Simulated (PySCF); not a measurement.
Gas-phase reaction: 3 NH3 + 2 i-Si4H10 = 3 H2SiNH + 5 SiH4

Method: PySCF energies plus ideal-gas RRHO corrections (1 bar). † marks an energy on the PBE0/def2-TZVP geometry and frequencies; other levels use their own. MP2 and CCSD(T) freeze the core. 6-31G* has spherical d functions here. All species are closed-shell singlets. B3LYP is the form with VWN-RPA correlation. H2SiNH: computed as isolated molecules; such fragments, hydroxides, amides, oligomers or adducts are transient or little studied in the gas. MP2 isn't extrapolated to the basis-set limit. CCSD(T) isn't extrapolated to the basis-set limit. Warning, large T1 diagnostic: H2SiNH (CCSD(T)/def2-SVP†).

```csv
level,"ΔH°(298 K), kJ"
B3LYP/def2-TZVP†,416
CCSD(T)/def2-SVP†,[?]
HF/6-31G*,478
MP2/def2-SVP†,[?]
PBE/def2-TZVP†,519
PBE0/def2-SVP†,[?]
LDA/def2-TZVP†,[?]
ωB97X-V/def2-TZVP†,531
```

### Question
Some entries are withheld; supply them.

### Answer

- CCSD(T)/def2-SVP†, ΔH°(298 K), kJ: 468
- MP2/def2-SVP†, ΔH°(298 K), kJ: 465
- PBE0/def2-SVP†, ΔH°(298 K), kJ: 593
- LDA/def2-TZVP†, ΔH°(298 K), kJ: 608
